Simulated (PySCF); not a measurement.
Gas-phase reaction: 2 CrO2Cl2 + O2 ⇌ 2 CrO3 + 2 Cl2

Method: PySCF energies (xtb for GFN2) plus ideal-gas RRHO corrections (1 bar). † marks an energy on the PBE0/def2-TZVP geometry and frequencies; other levels use their own. 6-31G* has spherical d functions here. Open shells (unrestricted): O2 (multiplicity 3); the rest are closed-shell singlets. GFN2 has no spin-polarisation term. Strong static correlation: CrO3.

HF/def2-TZVP† gives ΔH°(298 K) = 536 kJ.

Question: What do HF/6-31G*, GFN2-xTB, LDA/def2-TZVP† give?

Answer: HF/6-31G*: 526 kJ; GFN2-xTB: 561 kJ; LDA/def2-TZVP†: 492 kJ. For scale, ΔH°(298 K) is 536 kJ at this level, 456 kJ at ωB97M-V/def2-TZVP†, and runs from 428 to 669 kJ over the 20 levels computed.
